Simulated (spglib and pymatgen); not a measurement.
# GePbS3: one structure

This cell was written in a non-standard basis with a shifted origin.

```xyz
20
Lattice="-0.1566 -11.2320 -6.2579 2.2933 6.4303 -2.8516 2.3158 -1.3020 13.3712" Properties=species:S:1:pos:R:3 pbc="T T T"
Ge     2.8803    -6.5982     5.1303
Ge     3.5502    -0.5333     7.1522
Ge     2.1364    -5.0992    -1.9052
Ge     1.9783    -0.7303     0.8164
Pb     1.8091    -3.1979     4.6367
Pb     1.4527     1.4440    -2.0030
Pb     2.6620    -7.2736     0.9142
Pb     2.3056    -2.6317    -5.7255
S      2.3277    -7.2718    -2.1185
S      1.8319     0.6631     6.2872
S      1.7870     1.4422     1.0298
S      4.2689    -2.0155     5.7008
S      2.1615    -5.1161     6.5817
S      3.6372    -1.7934     1.9345
S      3.1829    -5.5357     3.2378
S      3.2476    -1.5959     9.0446
S      2.4394     4.7394    -1.1180
S      0.4775    -4.0362    -3.0233
S      2.1047    -1.1475    -1.3353
S      2.0100    -4.6821     0.2466
```

### Question
Determine the space group and list the independent atoms.

### Answer
Monoclinic, point group 2/m, Pearson symbol mP20; the primitive cell holds 20 atoms. Sites, in one of the equivalent choices of origin:

Space group P2₁/c (No. 14); a = 7.3986 Å, b = 10.5169 Å, c = 6.8993 Å, α = 90.00°, β = 105.39°, γ = 90.00°

```tsv
atom	site	symmetry	x	y	z
Ge	4e	1	0.1845	0.2916	0.0084
Pb	4e	1	0.6317	0.4192	0.2788
S	4e	1	0.2710	0.4893	0.0817
S	4e	1	0.4400	0.1760	0.0870
S	4e	1	0.0072	0.7223	0.3071
```

The structure is the DFT-relaxed one (GGA, GGA+U or r2SCAN) of Materials Project entry mp-624190. Worked out with spglib and pymatgen to 0.01 Å.
